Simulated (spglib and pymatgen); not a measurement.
**Ca(BH₄)₂: one structure**

An unreduced description of a crystal follows.

```
Ca(BH4)2
1.0
   -5.94173     5.94173     0.00000
    2.97086    -2.97086     6.56295
    2.97086     2.97086   -19.68885
B Ca H
4 2 16
Direct
  0.59324   0.20011   0.24004
  0.15372   0.32107   0.24004
  0.84324   0.20011   0.74004
  0.40372   0.32107   0.74004
  0.62348   0.76059   0.74004
  0.37348   0.76059   0.24004
  0.59114   0.95880   0.19429
  0.60403   0.95880   0.69429
  0.97839   0.23330   0.78579
  0.01116   0.01017   0.47308
  0.78854   0.13646   0.97715
  0.82721   0.71380   0.00293
  0.17610   0.13279   0.21426
  0.56204   0.61193   0.50700
  0.49128   0.23330   0.28579
  0.02040   0.28747   0.26582
  0.50344   0.28747   0.76582
  0.19306   0.13279   0.71426
  0.23538   0.01017   0.97308
  0.28626   0.61193   0.00700
  0.58429   0.13646   0.47715
  0.12296   0.71380   0.50293
```

Task: Determine the space group and list the independent atoms.

Result: Tetragonal, point group -42m, Pearson symbol tI44; the primitive cell holds 22 atoms. Sites, in one of the equivalent choices of origin:

Space group I-42d (No. 122); a = b = 5.9417 Å, c = 13.1259 Å, α = β = γ = 90.00°

```tsv
atom	site	symmetry	x	y	z
Ca	4a	-4..	0.0000	0.0000	0.0000
B	8c	2..	0.0000	0.0000	0.2198
H	16e	1	0.1414	0.5957	0.0823
H	16e	1	0.1036	0.1294	0.2752
```

The structure is the DFT-relaxed one (GGA, GGA+U or r2SCAN) of Materials Project entry mp-1191340. Worked out with spglib and pymatgen to 0.01 Å.
